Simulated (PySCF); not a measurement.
A structure optimised at TPSSh-D3(BJ)/def2-SVP, used in a PySCF frequency run:

```xyz
8

C     -0.7929    -2.1227     0.0000
Si    -0.4854    -0.2917     0.0000
Cl    -1.3271     0.5780    -1.6701
Cl    -1.3271     0.5780     1.6701
Br     1.6926     0.1327     0.0000
H     -0.3457    -2.5798    -0.8960
H     -0.3457    -2.5798     0.8960
H     -1.8764    -2.3194     0.0000
```

**Question.** Write its SMILES, formula and point group.

**Answer.** C[Si](Cl)(Cl)Br, CH₃BrCl₂Si, Cs

**Question.** What are its rotational constants (standard atomic weights)?

**Answer.** 1.6896, 1.0743, 0.88651 GHz
